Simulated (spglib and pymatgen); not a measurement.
An unreduced description of a crystal follows.

```cif
data_Er4O14Sn4
_chemical_formula_sum 'Er4 O14 Sn4'
_space_group_name_H-M_alt 'P 1'
_space_group_IT_number 1
_cell_length_a 7.30948
_cell_length_b 7.30948
_cell_length_c 10.33717
_cell_angle_alpha 135.000
_cell_angle_beta 135.000
_cell_angle_gamma 60.000
loop_
_space_group_symop_operation_xyz
  'x, y, z'
loop_
_atom_site_label
_atom_site_type_symbol
_atom_site_fract_x
_atom_site_fract_y
_atom_site_fract_z
_atom_site_occupancy
Er1 Er 0.98315 0.07866 0.45176 1
Er2 Er 0.48315 0.57866 0.45176 1
Er3 Er 0.98315 0.57866 0.95176 1
Er4 Er 0.48315 0.07866 0.45176 1
O1 O 0.30365 0.32866 0.86201 1
O2 O 0.73315 0.89916 0.86201 1
O3 O 0.23315 0.25816 0.04151 1
O4 O 0.73315 0.32866 0.57676 1
O5 O 0.73315 0.75816 0.29151 1
O6 O 0.73315 0.32866 0.29151 1
O7 O 0.66265 0.82866 0.04151 1
O8 O 0.23315 0.82866 0.04151 1
O9 O 0.23315 0.82866 0.61201 1
O10 O 0.23315 0.82866 0.32676 1
O11 O 0.23315 0.39916 0.61201 1
O12 O 0.16265 0.32866 0.29151 1
O13 O 0.73315 0.32866 0.86201 1
O14 O 0.80365 0.82866 0.61201 1
Sn1 Sn 0.48315 0.57866 0.95176 1
Sn2 Sn 0.98315 0.57866 0.45176 1
Sn3 Sn 0.98315 0.07866 0.95176 1
Sn4 Sn 0.48315 0.07866 0.95176 1
```

### Question
Find the space group, the conventional cell and the occupied Wyckoff positions.

### Answer
Cubic, point group m-3m, Pearson symbol cF88; the primitive cell holds 22 atoms. Sites, in one of the equivalent choices of origin:

Space group Fd-3m, origin choice 1 (No. 227); a = 10.3372 Å, b = 10.3372 Å, c = 10.3372 Å, α = 90.00°, β = 90.00°, γ = 90.00°

| atom | site | symmetry | x | y | z |
|---|---|---|---|---|---|
| Er | 16d | .-3m | 0.6250 | 0.6250 | 0.6250 |
| Sn | 16c | .-3m | 0.1250 | 0.1250 | 0.1250 |
| O | 8b | -43m | 0.5000 | 0.5000 | 0.5000 |
| O | 48f | 2.mm | 0.0000 | 0.0000 | 0.2147 |

Structure: Materials Project mp-3688, relaxed with DFT. Worked out with spglib and pymatgen to 0.01 Å.
